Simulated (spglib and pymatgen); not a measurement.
Simulated powder pattern, Cu Kα1, λ = 1.54056 Å (kinematic, ideal powder, no thermal factors, no anomalous dispersion; the 14 strongest lines at most, above 1 %, up to 2θ = 90°):

| 2θ (°) | I/Imax (%) |
|---|---|
| 9.19 | 30 |
| 11.62 | 100 |
| 14.35 | 14 |
| 19.27 | 17 |
| 22.38 | 22 |
| 23.99 | 9.3 |
| 26.53 | 30 |
| 27.21 | 10.0 |
| 28.41 | 18 |
| 28.94 | 21 |
| 30.46 | 12 |
| 35.37 | 9.9 |
| 38.37 | 15 |
| 39.78 | 16 |

Problem. Which structure gives this pattern?
(A) KCu2AsS3, P-1 (No. 2), a = 6.3385 Å, b = 8.9734 Å, c = 10.3541 Å, α = 90.71°, β = 91.33°, γ = 90.65°
(B) K3Sm(AsS4)2, C2/c (No. 15), a = 10.5794 Å, b = 19.2377 Å, c = 9.0635 Å, α = γ = 90.00°, β = 117.60°
(C) K2SmP2S7, C2 (No. 5), a = 22.9383 Å, b = 6.7822 Å, c = 9.0514 Å, α = γ = 90.00°, β = 97.05°

Solution. B, K3Sm(AsS4)2, C2/c (No. 15), a = 10.5794 Å, b = 19.2377 Å, c = 9.0635 Å, α = γ = 90.00°, β = 117.60°

Other candidates: KCu2AsS3, DFT-relaxed, Materials Project mp-554421; K2SmP2S7, DFT-relaxed, Materials Project mp-555587.

Coordinates from mp-560964 of the Materials Project (computed, not measured). (spglib and pymatgen; tolerance 0.01 Å.)
